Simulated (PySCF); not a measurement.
Gas-phase reaction: 2 Al + O = Al2O

Computed with PySCF and rigid-rotor harmonic-oscillator thermochemistry at 1 bar. 'Table' is the NASA 1993 thermochemical table (part measured, part estimated). After a fit of one offset per element over all species, the range-separated, M06-2X, PBE0/def2-QZVP and CCSD(T)/def2-TZVPP enthalpies, where run, lie to one side of the table for Al2O (-34 kJ/mol): a fault of the table's entry, another state or a shared error of the levels is possible; this was not checked at source. S°(298 K) at PBE0/def2-TZVP differs from the NASA 1993 table for Al2O (+6 J/mol/K); whether the harmonic model or the table's entry is off was not settled. † marks an energy on the PBE0/def2-TZVP geometry and frequencies. MP2 and CCSD(T) freeze the core. Open shells (unrestricted): Al (multiplicity 2, electronic degeneracy 6), O (multiplicity 3, electronic degeneracy 9); the rest are closed-shell singlets. Spin-orbit splitting is ignored; it lowers the true energy and changes the entropy of Al, O. MP2 isn't extrapolated to the basis-set limit; its ΔH°(298 K) is -1025.2 kJ in def2-SVP and -1077.0 kJ in def2-TZVPP. CCSD(T) isn't extrapolated to the basis-set limit; its ΔH°(298 K) is -982.2 kJ in def2-SVP and -1023.4 kJ in def2-TZVPP. The harmonic model lacks anharmonicity and excited electronic states, which grow with temperature; levels with a mode under 35 cm⁻¹ are left out. Soft modes under 120 cm⁻¹ make the harmonic entropy rough for Al2O. The table's entry may be an old estimate for Al2O (not checked at source). Warning, large T1 diagnostic: Al2O (CCSD(T)/def2-SVP†).

log10 K (1 bar standard state):

| T (K) | table | CCSD(T)/def2-SVP† | HF/def2-TZVP† | MP2/def2-SVP† |
|---|---|---|---|---|
| 500 | 97.6 | 90.4 | 64.5 | 94.9 |
| 600 | 79.2 | 73.3 | 51.7 | 77.0 |
| 800 | 56.2 | 51.8 | 35.6 | 54.6 |
| 1000 | 42.4 | 39.0 | 26.0 | 41.2 |
| 1200 | 33.2 | 30.4 | 19.6 | 32.3 |
Ten kJ in ΔG° is worth 1.04 decades in K at 500 K and 0.44 at 1200 K.
